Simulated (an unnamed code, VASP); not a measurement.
# TlBiO3 in two plane-wave programs, part 3 of 3

Aim: how closely do two programs agree when they are given the same cell, functional and k mesh? The cell is generated by rule, not measured, and may not be a known phase. The cell is taken from a series of runs on this material, whose earlier steps may have relaxed, scaled, displaced or heated it; both programs get it as it stands.

VASP 6.6.1 and the unnamed code.

So far: The starting structure; the unnamed code: zone-centre phonons, PBEsol; VASP: zone-centre phonons, PBEsol.

### Step 3. VASP: zone-centre phonons, PBEsol (continued)

Level of this step: PBEsol; plane waves and PAW (Tl_d, Bi_d, O); invented cell (VASP).

Numbers of over 12 decimals in the logs are rounded to 6 here.

From OUTCAR (step 3):

```text
ion  position               nearest neighbor table
   1  0.000  0.000  0.000-   3 3.00   4 3.00   5 3.00   4 3.00   5 3.00   3 3.00   5 3.00   5 3.00
                             3 3.00   4 3.00   4 3.00   3 3.00   2 3.67   2 3.67   2 3.67   2 3.67
   2  0.500  0.500  0.500-   3 2.12   4 2.12   5 2.12   3 2.12   4 2.12   5 2.12   1 3.67   1 3.67
                             1 3.67   1 3.67   1 3.67   1 3.67   1 3.67   1 3.67
   3  0.500  0.500  0.000-   2 2.12   2 2.12   1 3.00   1 3.00   1 3.00   1 3.00
   4  0.500  0.000  0.500-   2 2.12   2 2.12   1 3.00   1 3.00   1 3.00   1 3.00
   5  0.000  0.500  0.500-   2 2.12   2 2.12   1 3.00   1 3.00   1 3.00   1 3.00

  LATTYP: Found a simple cubic cell.
 ALAT       =     4.2417336508

 Subroutine GETGRP returns: Found 48 space group operations
 (whereof 48 operations were pure point group operations)

The static configuration has the point symmetry O_h .

 Found     35 irreducible k-points:

   k-points           NKPTS =     35   k-points in BZ     NKDIM =     35   number of bands    NBANDS=     29

   dimension x,y,z NGX =    36 NGY =   36 NGZ =   36
   dimension x,y,z NGXF=    72 NGYF=   72 NGZF=   72

   ENCUT  =  600.0 eV  44.10 Ry    6.64 a.u.   8.47  8.47  8.47*2*pi/ulx,y,z

   NELECT =      46.0000    total number of electrons

 k-points in reciprocal lattice and weights: Automatic mesh
   0.00000000  0.00000000  0.00000000       0.002
   0.12500000  0.00000000  0.00000000       0.012
   0.25000000  0.00000000  0.00000000       0.012
   0.37500000  0.00000000  0.00000000       0.012
   0.50000000  0.00000000  0.00000000       0.006
   0.12500000  0.12500000  0.00000000       0.023
   0.25000000  0.12500000  0.00000000       0.047
   0.37500000  0.12500000  0.00000000       0.047
   0.50000000  0.12500000  0.00000000       0.023
[...]
0.50000000  0.50000000  0.37500000       0.012
   0.50000000  0.50000000  0.50000000       0.002

 average (electrostatic) potential at core
       1 -82.2212       2-104.9045       3 -69.1325       4 -69.1325       5 -69.1325

  Total        0.0934706      0.0934706      0.0934706      0.0000000     -0.0000000     -0.0000000
[...]
POSITION                                       TOTAL-FORCE (eV/Angst)
 -----------------------------------------------------------------------------------
      0.00000      0.00000      0.00000         0.000000      0.000000      0.000000
      2.12087      2.12087      2.12087         0.000000      0.000000      0.000000
      2.12087      2.12087      0.00000         0.000000      0.000000      0.000000
      2.12087      0.00000      2.12087         0.000000      0.000000      0.000000
      0.00000      2.12087      2.12087         0.000000      0.000000      0.000000
 -----------------------------------------------------------------------------------
    total drift:                                0.000000      0.000000      0.000000

 Eigenvectors and eigenvalues of the dynamical matrix
 ----------------------------------------------------

   1 f  =   16.275349 THz   102.261035 2PiTHz  542.887212 cm-1    67.309405 meV
             X         Y         Z           dx          dy          dz
      0.000000  0.000000  0.000000     0.003234    0.002600    0.000000
      2.120867  2.120867  2.120867     0.161964    0.130228   -0.000000
      2.120867  2.120867  0.000000     0.078527    0.063140    0.000000
      2.120867  0.000000  2.120867     0.078527   -0.606393   -0.000000
      0.000000  2.120867  2.120867    -0.754170    0.063140   -0.000000

   2 f  =   16.275349 THz   102.261035 2PiTHz  542.887212 cm-1    67.309405 meV
             X         Y         Z           dx          dy          dz
      0.000000  0.000000  0.000000    -0.000000   -0.000000   -0.004149
      2.120867  2.120867  2.120867    -0.000000   -0.000000   -0.207826
      2.120867  2.120867  0.000000    -0.000000   -0.000000    0.967722
      2.120867  0.000000  2.120867    -0.000000    0.000000   -0.100762
      0.000000  2.120867  2.120867     0.000000   -0.000000   -0.100762

   3 f  =   16.275349 THz   102.261035 2PiTHz  542.887212 cm-1    67.309405 meV
             X         Y         Z           dx          dy          dz
      0.000000  0.000000  0.000000     0.002600   -0.003234   -0.000000
      2.120867  2.120867  2.120867     0.130228   -0.161964   -0.000000
      2.120867  2.120867  0.000000     0.063140   -0.078527   -0.000000
      2.120867  0.000000  2.120867     0.063140    0.754170    0.000000
      0.000000  2.120867  2.120867    -0.606393   -0.078527   -0.000000

   4 f  =    4.725649 THz    29.692126 2PiTHz  157.630672 cm-1    19.543704 meV
             X         Y         Z           dx          dy          dz
      0.000000  0.000000  0.000000    -0.000000   -0.000000    0.000000
      2.120867  2.120867  2.120867     0.000000    0.000000   -0.000000
      2.120867  2.120867  0.000000     0.014620    0.019628   -0.000000
      2.120867  0.000000  2.120867    -0.014620   -0.000000   -0.706683
      0.000000  2.120867  2.120867    -0.000000   -0.019628    0.706683

   5 f  =    4.725649 THz    29.692126 2PiTHz  157.630672 cm-1    19.543704 meV
             X         Y         Z           dx          dy          dz
      0.000000  0.000000  0.000000    -0.000000   -0.000000    0.000000
      2.120867  2.120867  2.120867    -0.000000   -0.000000   -0.000000
      2.120867  2.120867  0.000000    -0.655923   -0.263305   -0.000000
      2.120867  0.000000  2.120867     0.655923   -0.000000   -0.020883
      0.000000  2.120867  2.120867     0.000000    0.263305    0.020883

   6 f  =    4.725649 THz    29.692126 2PiTHz  157.630672 cm-1    19.543704 meV
             X         Y         Z           dx          dy          dz
      0.000000  0.000000  0.000000     0.000000    0.000000   -0.000000
      2.120867  2.120867  2.120867     0.000000    0.000000    0.000000
      2.120867  2.120867  0.000000     0.263727   -0.655961   -0.000000
      2.120867  0.000000  2.120867    -0.263727    0.000000   -0.012763
      0.000000  2.120867  2.120867    -0.000000    0.655961    0.012763

   7 f  =    3.508520 THz    22.044680 2PiTHz  117.031626 cm-1    14.510066 meV
             X         Y         Z           dx          dy          dz
      0.000000  0.000000  0.000000     0.005544   -0.013696    0.361034
      2.120867  2.120867  2.120867    -0.009511    0.023498   -0.619430
      2.120867  2.120867  0.000000     0.007549   -0.018651   -0.029095
      2.120867  0.000000  2.120867     0.007549    0.001104    0.491651
      0.000000  2.120867  2.120867    -0.000447   -0.018651    0.491651

   8 f  =    3.508520 THz    22.044680 2PiTHz  117.031626 cm-1    14.510066 meV
             X         Y         Z           dx          dy          dz
      0.000000  0.000000  0.000000    -0.344011   -0.110540    0.001089
      2.120867  2.120867  2.120867     0.590224    0.189654   -0.001868
      2.120867  2.120867  0.000000    -0.468470   -0.150531   -0.000088
      2.120867  0.000000  2.120867    -0.468470    0.008908    0.001483
      0.000000  2.120867  2.120867     0.027723   -0.150531    0.001483

   9 f  =    3.508520 THz    22.044680 2PiTHz  117.031626 cm-1    14.510066 meV
             X         Y         Z           dx          dy          dz
      0.000000  0.000000  0.000000    -0.110406    0.343740    0.014735
      2.120867  2.120867  2.120867     0.189425   -0.589759   -0.025281
      2.120867  2.120867  0.000000    -0.150349    0.468100   -0.001187
      2.120867  0.000000  2.120867    -0.150349   -0.027701    0.020066
      0.000000  2.120867  2.120867     0.008897    0.468100    0.020066

  10 f  =    0.046833 THz     0.294261 2PiTHz    1.562185 cm-1     0.193686 meV
             X         Y         Z           dx          dy          dz
      0.000000  0.000000  0.000000     0.010607    0.002718   -0.632686
      2.120867  2.120867  2.120867     0.011559    0.002962   -0.689492
      2.120867  2.120867  0.000000     0.003484    0.000893   -0.194058
      2.120867  0.000000  2.120867     0.003484    0.000834   -0.207787
      0.000000  2.120867  2.120867     0.003253    0.000893   -0.207787

  11 f  =    0.046833 THz     0.294261 2PiTHz    1.562185 cm-1     0.193686 meV
             X         Y         Z           dx          dy          dz
      0.000000  0.000000  0.000000     0.009748   -0.632701   -0.002554
      2.120867  2.120867  2.120867     0.010624   -0.689508   -0.002784
      2.120867  2.120867  0.000000     0.003202   -0.207791   -0.000783
      2.120867  0.000000  2.120867     0.003202   -0.194062   -0.000839
      0.000000  2.120867  2.120867     0.002990   -0.207791   -0.000839

  12 f  =    0.046833 THz     0.294261 2PiTHz    1.562185 cm-1     0.193686 meV
             X         Y         Z           dx          dy          dz
      0.000000  0.000000  0.000000     0.632617    0.009704    0.010647
      2.120867  2.120867  2.120867     0.689417    0.010575    0.011603
      2.120867  2.120867  0.000000     0.207764    0.003187    0.003266
      2.120867  0.000000  2.120867     0.207764    0.002976    0.003497
      0.000000  2.120867  2.120867     0.194036    0.003187    0.003497

  13 f/i=    0.970103 THz     6.095339 2PiTHz   32.359162 cm-1     4.012023 meV
             X         Y         Z           dx          dy          dz
      0.000000  0.000000  0.000000     0.434402    0.473763   -0.236326
      2.120867  2.120867  2.120867    -0.197484   -0.215377    0.107436
      2.120867  2.120867  0.000000    -0.286870   -0.312863    0.054559
      2.120867  0.000000  2.120867    -0.286870   -0.109375    0.156064
      0.000000  2.120867  2.120867    -0.100288   -0.312863    0.156064

  14 f/i=    0.970103 THz     6.095339 2PiTHz   32.359162 cm-1     4.012023 meV
             X         Y         Z           dx          dy          dz
      0.000000  0.000000  0.000000    -0.159607   -0.174286   -0.642773
      2.120867  2.120867  2.120867     0.072559    0.079232    0.292211
      2.120867  2.120867  0.000000     0.105401    0.115094    0.148394
      2.120867  0.000000  2.120867     0.105401    0.040236    0.424473
      0.000000  2.120867  2.120867     0.036848    0.115094    0.424473

  15 f/i=    0.970103 THz     6.095339 2PiTHz   32.359162 cm-1     4.012023 meV
             X         Y         Z           dx          dy          dz
      0.000000  0.000000  0.000000     0.504804   -0.462795    0.000138
      2.120867  2.120867  2.120867    -0.229489    0.210391   -0.000063
      2.120867  2.120867  0.000000    -0.333361    0.305620   -0.000032
      2.120867  0.000000  2.120867    -0.333361    0.106843   -0.000091
      0.000000  2.120867  2.120867    -0.116541    0.305620   -0.000091

 ELASTIC MODULI CONTR FROM IONIC RELAXATION (kBar)
 Direction    XX          YY          ZZ          XY          YZ          ZX
 --------------------------------------------------------------------------------
 XX           0.0000      0.0000      0.0000      0.0000      0.0000      0.0000
 YY           0.0000      0.0000      0.0000      0.0000      0.0000      0.0000
 ZZ           0.0000      0.0000      0.0000      0.0000      0.0000      0.0000
 XY           0.0000      0.0000      0.0000      0.0000      0.0000      0.0000
 YZ           0.0000      0.0000      0.0000      0.0000      0.0000      0.0000
 ZX           0.0000      0.0000      0.0000      0.0000      0.0000      0.0000
 --------------------------------------------------------------------------------
```

### Step 4. Side by side

Known differences besides the potentials themselves: the cutoff is 420 eV in the unnamed code and 600 eV in VASP; the unnamed code makes its cores anew for this functional, VASP keeps those of its PBE data sets. Total energies have different zeros and are not compared.

Both answers:

| quantity | unnamed code | VASP | difference |
| --- | --- | --- | --- |
| optical mode 1 to 3 (imaginary, printed as negative) (cm⁻¹) | -32.8 | -32.4 | -0.4 |
| optical mode 4 to 6 (cm⁻¹) | 116.8 | 117.0 | -0.16 % |
| optical mode 7 to 9 (cm⁻¹) | 156.3 | 157.6 | -0.83 % |
| optical mode 10 to 12 (cm⁻¹) | 534.2 | 542.9 | -1.59 % |

Modes are paired by rising frequency, not by their patterns, so a pair may set unlike modes beside each other; they are those without the splitting of longitudinal modes.

### Step 5. Summary of results

| Quantity | Value |
| --- | --- |
| r.m.s. difference of the optical zone-centre modes, each program's sorted by frequency (zone-centre phonons, PBEsol) | 4.4 cm⁻¹ |
| difference in optical mode 10 to 12 (zone-centre phonons, PBEsol) | -1.6 % |

**Reading.** The r.m.s. difference of the optical zone-centre modes, each program's sorted by frequency is 4.4 cm⁻¹ (zone-centre phonons, PBEsol). Among the rows given in per cent, the largest difference of the zone-centre phonons, PBEsol pair is in optical mode 10 to 12, -1.6 %. How closely two codes agree says nothing of how well the functional describes the real material.

[Lines on the potential files, build, host, timing and source positions are cut from VASP's logs without a mark.]

[Logs are printed without paths, hosts, clocks, repeated set-up lines and the standing remarks that a program may print on its own settings, such as how far it seeks lower states.]

[Hosts, paths, dates, database ids (printed as entryN), source tags and the programs' standing remarks are cut or masked in the printed files.]

[VASP runs that did not converge can be left out without a line of their own.]
